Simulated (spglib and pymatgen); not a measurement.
CaTcN3: a form to analyse

This cell was written in a non-standard basis with a shifted origin.

```cif
data_Ca2N6Tc2
_chemical_formula_sum 'Ca2 N6 Tc2'
_space_group_name_H-M_alt 'P 1'
_space_group_IT_number 1
_cell_length_a 12.15427
_cell_length_b 6.43767
_cell_length_c 6.36702
_cell_angle_alpha 105.071
_cell_angle_beta 145.530
_cell_angle_gamma 104.906
loop_
_space_group_symop_operation_xyz
  'x, y, z'
loop_
_atom_site_label
_atom_site_type_symbol
_atom_site_fract_x
_atom_site_fract_y
_atom_site_fract_z
_atom_site_occupancy
Ca1 Ca 0.32172 0.61071 0.73106 1
Ca2 Ca 0.08158 0.02577 0.73106 1
N1 N 0.54534 0.74315 0.73106 1
N2 N 0.02200 0.62973 0.73106 1
N3 N 0.70356 0.41873 0.73106 1
N4 N 0.38130 0.00675 0.73106 1
N5 N 0.85796 0.89333 0.73106 1
N6 N 0.69974 0.21775 0.73106 1
Tc1 Tc 0.85641 0.62346 0.73106 1
Tc2 Tc 0.54689 0.01302 0.73106 1
```

### Question
Determine the space group and list the independent atoms.

### Answer
Monoclinic, point group 2/m, Pearson symbol mS20; the primitive cell holds 10 atoms. Sites, in one of the equivalent choices of origin:

Space group C2/m (No. 12); a = 12.203 Å, b = 3.639 Å, c = 6.438 Å, α = 90.00°, β = 105.74°, γ = 90.00°

```json
[
 {"atom": "Ca", "site": "4i", "symmetry": "m", "x": "0.1201", "y": "0.5000", "z": "0.3276"},
 {"atom": "Tc", "site": "4i", "symmetry": "m", "x": "0.3452", "y": "0.5000", "z": "0.1505"},
 {"atom": "N", "site": "4i", "symmetry": "m", "x": "0.1563", "y": "0.0000", "z": "0.5812"},
 {"atom": "N", "site": "4i", "symmetry": "m", "x": "0.3203", "y": "0.0000", "z": "0.0089"},
 {"atom": "N", "site": "4i", "symmetry": "m", "x": "0.0019", "y": "0.0000", "z": "0.9014"}
]
```

The structure is the DFT-relaxed one (GGA, GGA+U or r2SCAN) of Materials Project entry mp-989638. Worked out with spglib and pymatgen to 0.01 Å.
